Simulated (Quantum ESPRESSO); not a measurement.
## SiO₂: field gradients at the nuclei

```
O2Si
1.0
    3.56817    -6.19715     0.00000
    3.56817     6.19715     0.00000
   -3.50808     0.00000     6.21087
Si O
8 16
Direct
  0.87656   0.69242   0.04113
  0.12344   0.30758   0.95887
  0.30758   0.12344   0.45887
  0.69242   0.87656   0.54113
  0.82417   0.54125   0.57253
  0.17583   0.45875   0.42747
  0.45875   0.17583   0.92747
  0.54125   0.82417   0.07253
  0.24607   0.16959   0.97654
  0.75393   0.83041   0.02346
  0.83041   0.75393   0.52346
  0.16959   0.24607   0.47654
  0.91261   0.61997   0.82784
  0.08739   0.38003   0.17216
  0.38003   0.08739   0.67216
  0.61997   0.91261   0.32784
  0.50000   0.00000   0.00000
  0.00000   0.50000   0.50000
  0.86546   0.13454   0.75000
  0.13454   0.86546   0.25000
  0.29900   0.55014   0.93994
  0.70100   0.44986   0.06006
  0.44986   0.70100   0.56006
  0.55014   0.29900   0.43994
```
The cell comes from the Materials Project (a computed structure). It is SiO2 in C2/c; whether this form has been observed was not checked. Stability against distortions was not tested. Forces on the atoms reach 0.14 eV/Å at this level.

Computed: field gradients by a PBE PAW density (pw.x of a modified build of Quantum ESPRESSO, JTH datasets) with the all-electron reconstruction of Petrilli and co-workers, 22.5 Ha, k-mesh 4×4×4 through Γ.

| site | site symmetry | Vzz (a.u.) | η_Q | ∣C_Q∣ (MHz) |
|---|---|---|---|---|
| Si1 (atoms 1, 2, 3, 4) | 1 | -0.102 | 0.70 | – |
| Si2 (atoms 5, 6, 7, 8) | 1 | -0.077 | 0.51 | – |
| O1 (atoms 9, 10, 11, 12) | 1 | 0.909 | 0.31 | 5.47 (¹⁷O) |
| O2 (atoms 13, 14, 15, 16) | 1 | 0.977 | 0.17 | 5.88 (¹⁷O) |
| O3 (atoms 17, 18) | -1 | 1.075 | 0.04 | 6.46 (¹⁷O) |
| O4 (atoms 19, 20) | 2 | 0.963 | 0.20 | 5.79 (¹⁷O) |
| O5 (atoms 21, 22, 23, 24) | 1 | 0.952 | 0.19 | 5.73 (¹⁷O) |

Quadrupole moments taken as inputs (sizes, barn, from the tables of PySCF and pymatgen): ¹⁷O 0.0256.

Principal values are ordered |Vxx| ≤ |Vyy| ≤ |Vzz|, η = (Vxx − Vyy)/Vzz, and C_Q = eQVzz/h is given by its size. Cores are frozen. Against all-electron runs on small test molecules, this scheme's |Vzz| missed by −6 % on Si, −2 to +6 % on O. Static lattice: thermal averaging is not included.
